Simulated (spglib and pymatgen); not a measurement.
**Ba₇Al₄Ge₉: a form to analyse**

The cell below is in an arbitrary setting: basis, origin, orientation and order of atoms are not standard.

```yaml
crystal:
  lattice:
    - [-9.62558, -9.39157, -3.59950]
    - [4.27049, 10.44123, 7.64314]
    - [-3.87125, -16.70116, -23.60746]
  atoms:
    - { symbol: Al, position: [0.62663, 0.20731, 0.00036] }
    - { symbol: Al, position: [0.52243, 0.52131, 0.94826] }
    - { symbol: Al, position: [0.38343, 0.96411, 0.87876] }
    - { symbol: Al, position: [0.32403, 0.32291, 0.34906] }
    - { symbol: Ba, position: [0.12423, 0.67171, 0.52576] }
    - { symbol: Ba, position: [0.71303, 0.15411, 0.76696] }
    - { symbol: Ba, position: [0.91183, 0.89931, 0.89296] }
    - { symbol: Ba, position: [0.25083, 0.57731, 0.31246] }
    - { symbol: Ba, position: [0.91183, 0.89931, 0.39296] }
    - { symbol: Ba, position: [0.71303, 0.26051, 0.32016] }
    - { symbol: Ba, position: [0.12423, 0.56531, 0.97256] }
    - { symbol: Ge, position: [0.46123, 0.37631, 0.10676] }
    - { symbol: Ge, position: [0.73523, 0.23451, 0.05466] }
    - { symbol: Ge, position: [0.11203, 0.61131, 0.74306] }
    - { symbol: Ge, position: [0.29943, 0.26831, 0.83676] }
    - { symbol: Ge, position: [0.03183, 0.13931, 0.70296] }
    - { symbol: Ge, position: [0.48703, 0.45591, 0.43056] }
    - { symbol: Ge, position: [0.09703, 0.56031, 0.23556] }
    - { symbol: Ge, position: [0.67823, 0.14151, 0.52616] }
    - { symbol: Ge, position: [0.46123, 0.61991, 0.72856] }
```

Determine the space group and list the independent atoms.

Orthorhombic, point group mm2, Pearson symbol oF80; the primitive cell holds 20 atoms. Sites, in one of the equivalent choices of origin:

Space group Fmm2 (No. 42); a = 10.4178 Å, b = 25.8207 Å, c = 8.7171 Å, α = β = γ = 90.00°

```
atom  site  symmetry       x       y       z
----  ----  --------  ------  ------  ------
Ba      4a       mm2  0.0000  0.0000  0.6251
Ba     16e         1  0.2234  0.1028  0.2912
Ba      8b       ..2  0.2500  0.2500  0.0446
Al      8c       m..  0.0000  0.2996  0.2889
Al      8c       m..  0.0000  0.4392  0.4980
Ge      8c       m..  0.0000  0.3547  0.0567
Ge      8c       m..  0.0000  0.2031  0.3039
Ge      8d       .m.  0.1891  0.0000  0.0199
Ge      8c       m..  0.0000  0.1558  0.0387
Ge      4a       mm2  0.0000  0.0000  0.2346
```

The structure is the DFT-relaxed one (GGA, GGA+U or r2SCAN) of Materials Project entry mp-567067. By spglib and pymatgen, symprec 0.01 Å.
